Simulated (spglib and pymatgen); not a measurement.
Y2Ni12P7 in P-6

Space group P-6 (No. 174); a = b = 9.0189 Å, c = 3.6705 Å, α = β = 90.00°, γ = 120.00°

```
atom  site  symmetry       x       y       z
----  ----  --------  ------  ------  ------
Y       1e      -6..  0.6667  0.3333  0.0000
Y       1d      -6..  0.3333  0.6667  0.5000
Ni      3j       m..  0.0598  0.6261  0.0000
Ni      3j       m..  0.2738  0.1220  0.0000
Ni      3k       m..  0.4304  0.0485  0.5000
Ni      3k       m..  0.1227  0.2171  0.5000
P       3j       m..  0.1130  0.4065  0.0000
P       3k       m..  0.4048  0.2942  0.5000
P       1a      -6..  0.0000  0.0000  0.0000
```

Q: Which tensor components does the point group allow?

A: 
- Point group: -6
- Centre of inversion: no
- Chiral (Sohncke) group: no
- Spontaneous polarisation: forbidden
- Dielectric tensor: 2 independent; non-zero ε11, ε22, ε33
- Piezoelectric tensor: 2 independent; non-zero d11, d12, d16, d21, d22, d26
- Elastic tensor: 5 independent; non-zero C11, C12, C13, C22, C23, C33, C44, C55, C66

(Cartesian frame: a along x, b in the xy plane; Voigt indices.)

The structure is the DFT-relaxed one (GGA, GGA+U or r2SCAN) of Materials Project entry mp-1191078. Worked out with spglib and pymatgen to 0.01 Å.
